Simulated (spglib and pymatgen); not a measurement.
**Ca4Al6CrO16: a form to analyse**

```cif
data_Al12Ca8Cr2O32
_chemical_formula_sum 'Ca8 Al12 Cr2 O32'
_space_group_name_H-M_alt 'I-4'
_space_group_IT_number 82
_space_group_name_Hall 'I -4'
_cell_length_a 9.30526
_cell_length_b 9.30526
_cell_length_c 9.43559
_cell_angle_alpha 90.000
_cell_angle_beta 90.000
_cell_angle_gamma 90.000
loop_
_atom_site_label
_atom_site_type_symbol
_atom_site_symmetry_multiplicity
_atom_site_Wyckoff_symbol
_atom_site_fract_x
_atom_site_fract_y
_atom_site_fract_z
_atom_site_occupancy
Ca1 Ca 8 g 0.20420 0.22280 0.21630 1
Al1 Al 8 g 0.49530 0.24900 0.00360 1
Al2 Al 2 d 0.50000 0.00000 0.25000 1
Al3 Al 2 c 0.00000 0.50000 0.25000 1
Cr1 Cr 2 a 0.00000 0.00000 0.00000 1
O1 O 8 g 0.43850 0.15300 0.15580 1
O2 O 8 g 0.15120 0.45390 0.14850 1
O3 O 8 g 0.15580 0.15140 0.44630 1
O4 O 8 g 0.00800 0.85370 0.10170 1
```

Q: With the formal charges Ca +2, Al +3, Cr +6, O -2, give the electrostatic site potentials and the Ewald energy per formula unit.

A: Ewald energy -1013.54 eV per Ca4Al6CrO16 (-97792 kJ/mol). Potentials: Ca (8g) -20.19 V, Al (8g) -37.33 V, Al (2d) -36.74 V, Al (2c) -38.67 V, Cr (2a) -59.42 V, O (8g at 0.438, 0.153, 0.156) 25.26 V, O (8g at 0.151, 0.454, 0.149) 24.26 V, O (8g at 0.156, 0.151, 0.446) 25.06 V, O (8g at 0.008, 0.854, 0.102) 29.77 V (zero of potential: the cell average). This is the point-charge term alone, without repulsion, polarisation or covalency.

Coordinates from mp-1227669 of the Materials Project (computed, not measured). (spglib and pymatgen; tolerance 0.01 Å.)
